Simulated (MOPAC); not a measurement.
Input for MOPAC: PM7 on C4H8 (SMILES C=CCC), a point of a torsion scan.

```
PM7 1SCF PRECISE CHARGE=0 THREADS=1
C4H8

C      0.99776836 1     1.70225346 1    -0.92138599 1
C      0.70634801 1     0.50345731 1    -0.45366907 1
C     -0.09031754 1     0.25356138 1     0.78856522 1
C     -1.53834775 1    -0.09382800 1     0.43704252 1
H      0.71203499 1     2.59894651 1    -0.39526696 1
H      1.54624988 1     1.84315006 1    -1.83733470 1
H      0.99635223 1    -0.38105701 1    -1.00652540 1
H      0.35222409 1    -0.57196843 1     1.35079807 1
H     -0.07931210 1     1.14460862 1     1.41965862 1
H     -2.11349893 1    -0.28554768 1     1.34015379 1
H     -1.57606995 1    -0.98093598 1    -0.19189197 1
H     -2.00115165 1     0.72889589 1    -0.10306099 1
```

Program output:

```
*******************************************************************************
 **                                                                           **
 **                              MOPAC v23.2.5                                **
 **                                                                           **
 *******************************************************************************
 ** MOPAC's Digital Object Identifier: https://doi.org/10.5281/zenodo.6511958 **
 **                                                                           **
 ** Please cite the open-source release paper for use of this MOPAC version:  **
 ** J. E. Moussa and J. J. P. Stewart (2026)                                  **
 ** MOPAC: An open-source semiempirical molecular orbital program             **
 ** J. Open Source Softw., 11(119), 8025, https://doi.org/10.21105/joss.08025 **
 *******************************************************************************

                              PM7 CALCULATION RESULTS

 *******************************************************************************
 *  PM7        - The PM7 Hamiltonian to be used
 *
 *
 *
 *                 CHARGE ON SYSTEM = 0
 *
 *
 *
 *  PRECISE    - TIGHTER CRITERIA TO BE USED
 *  1SCF       - DO 1 SCF AND THEN STOP
 *  THREADS=1  - MULTI-THREADING NOT USED
 *  T=         - A TIME OF 172800.0 SECONDS REQUESTED
 *  DUMP=N     - RESTART FILE WRITTEN EVERY 7200.0 SECONDS REQUESTED
 *******************************************************************************
PM7 1SCF PRECISE CHARGE=0 THREADS=1
 C4H8

   ATOM   CHEMICAL          X               Y               Z
  NUMBER   SYMBOL      (ANGSTROMS)     (ANGSTROMS)     (ANGSTROMS)

     1       C          0.99776836  *   1.70225346  *  -0.92138599  *
     2       C          0.70634801  *   0.50345731  *  -0.45366907  *
     3       C         -0.09031754  *   0.25356138  *   0.78856522  *
     4       C         -1.53834775  *  -0.09382800  *   0.43704252  *
     5       H          0.71203499  *   2.59894651  *  -0.39526696  *
     6       H          1.54624988  *   1.84315006  *  -1.83733470  *
     7       H          0.99635223  *  -0.38105701  *  -1.00652540  *
     8       H          0.35222409  *  -0.57196843  *   1.35079807  *
     9       H         -0.07931210  *   1.14460862  *   1.41965862  *
    10       H         -2.11349893  *  -0.28554768  *   1.34015379  *
    11       H         -1.57606995  *  -0.98093598  *  -0.19189197  *
    12       H         -2.00115165  *   0.72889589  *  -0.10306099  *



          CARTESIAN COORDINATES

    NO.       ATOM           X           Y           Z

     1         C          0.9978      1.7023     -0.9214
     2         C          0.7063      0.5035     -0.4537
     3         C         -0.0903      0.2536      0.7886
     4         C         -1.5383     -0.0938      0.4370
     5         H          0.7120      2.5989     -0.3953
     6         H          1.5462      1.8432     -1.8373
     7         H          0.9964     -0.3811     -1.0065
     8         H          0.3522     -0.5720      1.3508
     9         H         -0.0793      1.1446      1.4197
    10         H         -2.1135     -0.2855      1.3402
    11         H         -1.5761     -0.9809     -0.1919
    12         H         -2.0012      0.7289     -0.1031

 General Reference for PM7:
 "Optimization of Parameters for Semiempirical Methods VI: More Modifications to the
 NDDO Approximations and Re-optimization of Parameters", J. J. P. Stewart, J. Mol. Mod., 1:32, 19 (2013)
 https://link.springer.com/article/10.1007/s00894-012-1667-x

           Empirical Formula: C4 H8  =    12 atoms



      MOLECULAR POINT GROUP   :   C1


      RHF CALCULATION, NO. OF DOUBLY OCCUPIED LEVELS = 12


 -------------------------------------------------------------------------------
 PM7 1SCF PRECISE CHARGE=0 THREADS=1
 C4H8



     1SCF WAS SPECIFIED, SO BFGS WAS NOT USED
     SCF FIELD WAS ACHIEVED


                              PM7 CALCULATION
                                                       MOPAC v23.2.5 Linux




          FINAL HEAT OF FORMATION =          1.02065 KCAL/MOL =       4.27040 KJ/MOL


          COSMO AREA              =        110.81 SQUARE ANGSTROMS
          COSMO VOLUME            =         95.76 CUBIC ANGSTROMS

          IONIZATION POTENTIAL    =         10.261530 EV
          HOMO LUMO ENERGIES (EV) =        -10.262  1.158
          NO. OF FILLED LEVELS    =         12
          MOLECULAR WEIGHT        =         56.1072         POINT GROUP:  C1

          MOLECULAR DIMENSIONS (Angstroms)

            Atom       Atom       Distance
            H    10    H     6     5.29354
            H     8    H    12     3.04809
            H    11    H     5     2.86373


          SCF CALCULATIONS        =          1





   ATOM   CHEMICAL          X               Y               Z
  NUMBER   SYMBOL      (ANGSTROMS)     (ANGSTROMS)     (ANGSTROMS)

     1       C          0.99776836  *   1.70225346  *  -0.92138599  *
     2       C          0.70634801  *   0.50345731  *  -0.45366907  *
     3       C         -0.09031754  *   0.25356138  *   0.78856522  *
     4       C         -1.53834775  *  -0.09382800  *   0.43704252  *
     5       H          0.71203499  *   2.59894651  *  -0.39526696  *
     6       H          1.54624988  *   1.84315006  *  -1.83733470  *
     7       H          0.99635223  *  -0.38105701  *  -1.00652540  *
     8       H          0.35222409  *  -0.57196843  *   1.35079807  *
     9       H         -0.07931210  *   1.14460862  *   1.41965862  *
    10       H         -2.11349893  *  -0.28554768  *   1.34015379  *
    11       H         -1.57606995  *  -0.98093598  *  -0.19189197  *
    12       H         -2.00115165  *   0.72889589  *  -0.10306099  *

                             CARTESIAN COORDINATES

   1    C        0.997768360     1.702253460    -0.921385990
   2    C        0.706348010     0.503457310    -0.453669070
   3    C       -0.090317540     0.253561380     0.788565220
   4    C       -1.538347750    -0.093828000     0.437042520
   5    H        0.712034990     2.598946510    -0.395266960
   6    H        1.546249880     1.843150060    -1.837334700
   7    H        0.996352230    -0.381057010    -1.006525400
   8    H        0.352224090    -0.571968430     1.350798070
   9    H       -0.079312100     1.144608620     1.419658620
  10    H       -2.113498930    -0.285547680     1.340153790
  11    H       -1.576069950    -0.980935980    -0.191891970
  12    H       -2.001151650     0.728895890    -0.103060990


           Empirical Formula: C4 H8  =    12 atoms



      MOLECULAR POINT GROUP   :   C1


                  EIGENVALUES
 -28.86435 -25.69475 -21.71347 -19.17027 -16.47271 -15.25531 -14.42532 -13.49325
 -13.03327 -11.91658 -11.62222 -10.26153   1.15783   4.12930   4.52643   5.38275
   5.76791   5.84682   6.08553   6.16166   6.45420   6.64227   6.74159   6.99937


              NET ATOMIC CHARGES AND DIPOLE CONTRIBUTIONS

  ATOM NO.   TYPE          CHARGE      No. of ELECS.   s-Pop       p-Pop
    1          C          -0.339800        4.3398     1.09232     3.24748
    2          C          -0.111470        4.1115     1.08823     3.02324
    3          C          -0.268003        4.2680     1.04822     3.21978
    4          C          -0.427806        4.4278     1.04920     3.37860
    5          H           0.145823        0.8542     0.85418
    6          H           0.145299        0.8547     0.85470
    7          H           0.136032        0.8640     0.86397
    8          H           0.142198        0.8578     0.85780
    9          H           0.143201        0.8568     0.85680
   10          H           0.142495        0.8575     0.85750
   11          H           0.144514        0.8555     0.85549
   12          H           0.147517        0.8525     0.85248
 DIPOLE           X         Y         Z       TOTAL
 POINT-CHG.    -0.273    -0.287     0.227     0.456
 HYBRID        -0.030     0.008    -0.011     0.033
 SUM           -0.303    -0.279     0.216     0.465


          ATOMIC ORBITAL ELECTRON POPULATIONS

     Atom    s        px        py        pz
    1  C   1.09232   1.07300   1.06884   1.10564
    2  C   1.08823   0.97039   1.05272   1.00013
    3  C   1.04822   1.00863   1.15337   1.05778
    4  C   1.04920   1.04339   1.16993   1.16529
    5  H   0.85418
    6  H   0.85470
    7  H   0.86397
    8  H   0.85780
    9  H   0.85680
   10  H   0.85750
   11  H   0.85549
   12  H   0.85248

 **********************
 *                    *
 * JOB ENDED NORMALLY *
 *                    *
 **********************




 == MOPAC DONE ==
```

The run finished.

Cost: around 0.020 core-seconds (rough).
